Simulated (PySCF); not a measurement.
Gas-phase reaction: Ge₂H₆ + 2 HCl ⇌ 2 GeH₃Cl + 2 H

Computed with PySCF and rigid-rotor harmonic-oscillator thermochemistry at 1 bar. † marks an energy on the PBE0/def2-TZVP geometry and frequencies; other levels use their own. MP2 and CCSD(T) freeze the core. Open shells (unrestricted): H (multiplicity 2); the rest are closed-shell singlets. Ge: all electrons, no relativistic terms. MP2 isn't extrapolated to the basis-set limit; its ΔH°(298 K) is 299.6 kJ in def2-SVP and 313.8 kJ in def2-TZVPP. CCSD(T) isn't extrapolated to the basis-set limit; its ΔH°(298 K) is 330.4 kJ in def2-SVP and 345.3 kJ in def2-TZVPP. The harmonic model lacks anharmonicity and excited electronic states, which grow with temperature; levels with a mode under 35 cm⁻¹ are left out. Internal rotation in Ge₂H₆ is treated as a harmonic vibration of one conformer, which makes the entropy rough.

| level | ΔE electronic, kJ | ΔH°(298 K), kJ | ΔS°(298 K), J/K | ΔG°(800 K), kJ |
|---|---|---|---|---|
| BLYP/def2-TZVP† | 367 | 341 | 84 | 271 |
| CCSD(T)/def2-SVP† | 356 | 330 | 84 | 260 |
| CCSD(T)/def2-TZVPP† | 371 | 345 | 84 | 275 |
| M06-2X/def2-TZVP† | 327 | 301 | 84 | 231 |
| MP2/def2-SVP† | 326 | 300 | 84 | 230 |
| PBE/def2-SVP | 345 | 320 | 83 | 250 |
| PBE0/def2-SVP† | 345 | 319 | 84 | 249 |
| PBE0/def2-TZVP | 349 | 323 | 84 | 253 |
| r2SCAN/def2-TZVP† | 354 | 327 | 84 | 258 |
| ωB97X-V/def2-TZVP† | 352 | 326 | 84 | 256 |
ΔH° is lowest at MP2/def2-SVP† and highest at CCSD(T)/def2-TZVPP†. No reference value is set beside these.
